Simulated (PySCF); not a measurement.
Gas-phase reaction: GeH3F + 5 H2O2 + 2 GeO ⇌ 3 Ge(OH)4 + HF

Method: PySCF energies plus ideal-gas RRHO corrections (1 bar). † marks an energy on the PBE0/def2-TZVP geometry and frequencies; other levels use their own. MP2 and CCSD(T) freeze the core. All species are closed-shell singlets. B3LYP is the form with VWN-RPA correlation. Ge: all electrons, no relativistic terms. Ge(OH)4: computed as isolated molecules; such fragments, hydroxides, amides, oligomers or adducts are transient or little studied in the gas. MP2 isn't extrapolated to the basis-set limit. CCSD(T) isn't extrapolated to the basis-set limit. Warning, large T1 diagnostic: GeO (CCSD(T)/def2-SVP†, CCSD(T)/def2-TZVPP†).

```tsv
level	ΔH°(298 K), kJ
B3LYP/def2-TZVP†	-2167
CCSD(T)/def2-SVP†	-2208
CCSD(T)/def2-TZVPP†	…
M06-2X/def2-TZVP†	-2516
MP2/def2-SVP†	-2338
MP2/def2-TZVPP†	…
PBE/def2-SVP	-2063
PBE0/def2-SVP†	…
PBE0/def2-TZVP	-2279
r2SCAN/def2-TZVP†	…
ωB97M-V/def2-TZVP†	-2300
```

Some entries are withheld; supply them.


- CCSD(T)/def2-TZVPP†, ΔH°(298 K), kJ: -2363
- MP2/def2-TZVPP†, ΔH°(298 K), kJ: -2466
- PBE0/def2-SVP†, ΔH°(298 K), kJ: -2228
- r2SCAN/def2-TZVP†, ΔH°(298 K), kJ: -2313
